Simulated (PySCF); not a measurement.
**Computed properties of C₂H₆BBr, SMILES CCBBr**

B(H)(Br)(Et) (C2H6BBr), SMILES CCBBr. Geometry optimised at PBE0-D3(BJ)/def2-SVP. One conformer was computed; it need not be the lowest. All values are computed for the isolated molecule unless a solvent is named; none is compared with measurement here.

**Structure.** All 24 harmonic modes at PBE0-D3(BJ)/def2-SVP (PySCF) are real, so it is a minimum. With heavy atoms numbered as in [BH:1]([Br:3])[CH2:4][CH3:5], the shortest bond between them is C4–C5 at 1.526 Å and the longest B1–Br3 at 1.912 Å.

**Vibrations.** The strongest infrared lines (harmonic, unscaled, degenerate partners summed) lie at 1117 cm⁻¹ (109 km/mol, H 57 %, C 28 %, B 15 %), 2642 cm⁻¹ (102 km/mol, H 91 %, B 9 %), 1340 cm⁻¹ (73 km/mol, H 44 %, C 44 %, B 12 %). The softest mode is at 55 cm⁻¹ and the zero-point energy is 49.0 kcal/mol.

**Electronic structure.** r2SCAN/def2-TZVP (PySCF) places the frontier levels at -6.96 and -2.04 eV, a gap of 4.92 eV, and gives a dipole moment of 1.47 D and a mean polarisability of 59.4 bohr³. PBE/def2-TZVP (PySCF) at the same geometry gives -6.67 and -2.37 eV, so its gap is 0.62 eV narrower. An orbital gap is neither the optical nor the fundamental gap.

**Excitations.** TDA-B3LYP/def2-SVPD (PySCF) has S1 at 4.77 eV (260 nm, f = 0.000, dark); the most intense of the 10 singlets computed lies at 6.37 eV (f = 0.14). T1 (TDA) is at 4.50 eV, 0.27 eV under S1. TDA-PBE/def2-SVPD (PySCF) puts S1 at 4.36 eV. No vertical singlet excitation falls in the visible range (under 3.1 eV).

**NMR.** GIAO shifts at KT2/pcSseg-1 (PySCF) (non-relativistic, atoms alike by connectivity averaged): ¹³C from 13.6 to 34.7 ppm against TMS; ¹H from 1.5 to 7.8 ppm against TMS; ¹¹B at 69.6 ppm against BF3. Without spin–orbit terms, shifts of atoms bonded to Cl or Br come out too high.
